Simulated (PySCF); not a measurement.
Gas-phase reaction: CHF2 + C4H10 (n-butane) ⇌ CH3CHF2 + C3H7 (i-propyl)

Energies from PySCF, thermal terms from the rigid-rotor harmonic-oscillator model, ideal gas at 1 bar. † marks an energy on the PBE0/def2-TZVP geometry and frequencies; other levels use their own. 6-31G* has spherical d functions here. Open shells (unrestricted): CHF2 (multiplicity 2), C3H7 (i-propyl) (multiplicity 2); the rest are closed-shell singlets. B3LYP is the form with VWN-RPA correlation. CHF2: computed as isolated molecules; such fragments, hydroxides, amides, oligomers or adducts are transient or little studied in the gas.

ωB97M-V/def2-TZVP† gives ΔH°(298 K) = -48 kJ.

Task: What do PBE/def2-TZVP†, B3LYP/def2-TZVP†, HF/6-31G* give?

Result: PBE/def2-TZVP†: -45 kJ; B3LYP/def2-TZVP†: -50 kJ; HF/6-31G*: -55 kJ. For scale, ΔH°(298 K) is -48 kJ at this level, -44 kJ at ωB97X-V/def2-TZVP†, and runs from -55 to -33 kJ over the 18 levels computed.
